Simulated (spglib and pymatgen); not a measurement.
# SrPdF$_{4}$ in I4/mcm

Space group I4/mcm (No. 140); a = b = 5.832 Å, c = 10.664 Å, α = β = γ = 90.00°

```tsv
atom	site	symmetry	x	y	z
Sr	4a	422	0.0000	0.0000	0.2500
Pd	4d	m.mm	0.0000	0.5000	0.0000
F	16l	..m	0.3304	0.1696	0.1323
```

Q: Expand the sites to the full conventional cell.

A: 24 atoms, in fractional coordinates:

```tsv
atom	x	y	z
Sr	0.0000	0.0000	0.2500
Sr	0.0000	0.0000	0.7500
Sr	0.5000	0.5000	0.2500
Sr	0.5000	0.5000	0.7500
Pd	0.0000	0.5000	0.0000
Pd	0.0000	0.5000	0.5000
Pd	0.5000	0.0000	0.0000
Pd	0.5000	0.0000	0.5000
F	0.1696	0.3304	0.3677
F	0.1696	0.3304	0.6323
F	0.1696	0.6696	0.1323
F	0.1696	0.6696	0.8677
F	0.3304	0.1696	0.1323
F	0.3304	0.1696	0.8677
F	0.3304	0.8304	0.3677
F	0.3304	0.8304	0.6323
F	0.6696	0.1696	0.3677
F	0.6696	0.1696	0.6323
F	0.6696	0.8304	0.1323
F	0.6696	0.8304	0.8677
F	0.8304	0.3304	0.1323
F	0.8304	0.3304	0.8677
F	0.8304	0.6696	0.3677
F	0.8304	0.6696	0.6323
```

Structure: Materials Project mp-12622, relaxed with DFT. (spglib and pymatgen; tolerance 0.01 Å.)
